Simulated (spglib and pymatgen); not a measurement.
# HoGa6 in P4/nbm

Space group P4/nbm, origin choice 1 (No. 125); a = b = 5.9035 Å, c = 7.4957 Å, α = β = γ = 90.00°

| atom | site | symmetry | x | y | z |
|---|---|---|---|---|---|
| Ho | 2c | -42m | 0.0000 | 0.5000 | 0.0000 |
| Ga | 4g | 4.. | 0.0000 | 0.0000 | 0.1608 |
| Ga | 8m | ..m | 0.1844 | 0.3156 | 0.3496 |

**Question.** Describe the stacking of atomic layers parallel to (100) and the surface mesh of an ideal cut.

**Answer.** Surface mesh 5.903 Å × 7.496 Å, angle 90.0°, area 44.25 Å². The stacking repeats (up to a lateral shift) every 5.903 Å. Layers (atoms within 0.1 Å grouped), per mesh:

```json
[
 {"layer": "1", "height (Å)": "0.00", "atoms": "Ga2 Ho", "gap to next (Å)": "1.09"},
 {"layer": "2", "height (Å)": "1.09", "atoms": "Ga2", "gap to next (Å)": "0.78"},
 {"layer": "3", "height (Å)": "1.86", "atoms": "Ga2", "gap to next (Å)": "1.09"},
 {"layer": "4", "height (Å)": "2.95", "atoms": "Ga2 Ho", "gap to next (Å)": "1.09"},
 {"layer": "5", "height (Å)": "4.04", "atoms": "Ga2", "gap to next (Å)": "0.78"},
 {"layer": "6", "height (Å)": "4.82", "atoms": "Ga2", "gap to next (Å)": "1.09"}
]
```

The structure is the DFT-relaxed one (GGA, GGA+U or r2SCAN) of Materials Project entry mp-1103872. Worked out with spglib and pymatgen to 0.01 Å.
